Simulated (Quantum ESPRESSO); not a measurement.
Rb3SbCl6, space group I4/mmm (No. 139):

```
CELL_PARAMETERS angstrom
      0.00000     5.75781     5.58678
      5.75781     0.00000     5.58678
      5.75781     5.75781     0.00000
ATOMIC_POSITIONS crystal
  Rb 0.75000 0.75000 0.75000
  Rb 0.25000 0.25000 0.25000
  Rb 0.50000 0.50000 0.50000
  Sb 0.00000 0.00000 0.00000
  Cl 0.76877 0.23123 0.23123
  Cl 0.23123 0.76877 0.76877
  Cl 0.23123 0.76877 0.23123
  Cl 0.76877 0.23123 0.76877
  Cl 0.23386 0.23386 0.76614
  Cl 0.76614 0.76614 0.23386
```
The cell was made here from a computed Materials Project entry: strained by -2 % along the cube axis and by +1 % across it, atoms relaxed (PBE without dispersion, pw.x of a modified build of Quantum ESPRESSO, symmetry kept). The parent is Rb3SbCl6 in Fm-3m; whether this form has been observed was not checked. Stability against distortions was not tested.

| site | Wyckoff letter | site symmetry |
|---|---|---|
| Rb1 | d | -4m2 |
| Rb2 | b | 4/mmm |
| Sb | a | 4/mmm |
| Cl1 | h | m2m |
| Cl2 | e | 4mm |

Cores are frozen. Against all-electron runs on small test molecules, this scheme's |Vzz| missed by −3 to −9 % on Cl. Rb, Sb had no test against all-electron runs. Spin–orbit coupling is left out, a limit on Sb.

Problem. Where does symmetry force the field gradient to vanish or to be axial, and what does PBE PAW (JTH datasets; density from pw.x of Quantum ESPRESSO, gradients reconstructed from it by a script) give?

Solution. 
| site | by symmetry | Vzz (a.u.) | η_Q |
|---|---|---|---|
| Rb1 | axial, η = 0 (an axis of order 3 or more) | under 0.02 | – |
| Rb2 | axial, η = 0 (an axis of order 3 or more) | -0.195 | 0.00 |
| Sb | axial, η = 0 (an axis of order 3 or more) | -0.273 | 0.00 |
| Cl1 | η is free | 0.927 | 0.05 |
| Cl2 | axial, η = 0 (an axis of order 3 or more) | 0.884 | 0.00 |
